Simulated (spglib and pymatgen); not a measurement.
**Sr$_{3}$GdRhO$_{6}$: one structure**

```cif
data_Gd6O36Rh6Sr18
_chemical_formula_sum 'Sr18 Gd6 Rh6 O36'
_space_group_name_H-M_alt 'R-3c :H'
_space_group_IT_number 167
_space_group_name_Hall '-R 3 2"c'
_cell_length_a 9.80613
_cell_length_b 9.80613
_cell_length_c 11.42641
_cell_angle_alpha 90.000
_cell_angle_beta 90.000
_cell_angle_gamma 120.000
loop_
_atom_site_label
_atom_site_type_symbol
_atom_site_symmetry_multiplicity
_atom_site_Wyckoff_symbol
_atom_site_fract_x
_atom_site_fract_y
_atom_site_fract_z
_atom_site_occupancy
Sr1 Sr 18 e 0.36936 0.36935 0.75000 1
Gd1 Gd 6 a 0.00000 0.00000 0.25000 1
Rh1 Rh 6 b 0.00000 0.00000 0.00000 1
O1 O 36 f 0.18043 0.02312 0.11043 1
```

### Question
With the formal charges Sr +2, Gd +3, Rh +3, O -2, give the electrostatic site potentials and the Ewald energy per formula unit.

### Answer
Ewald energy -279.98 eV per Sr3GdRhO6 (-27014 kJ/mol). Potentials: Sr (18e) -20.32 V, Gd (6a) -28.36 V, Rh (6b) -32.56 V, O (36f) 21.27 V (zero of potential: the cell average). This is the point-charge term alone, without repulsion, polarisation or covalency.

The structure is the DFT-relaxed one (GGA, GGA+U or r2SCAN) of Materials Project entry mp-17355. (spglib and pymatgen; tolerance 0.01 Å.)
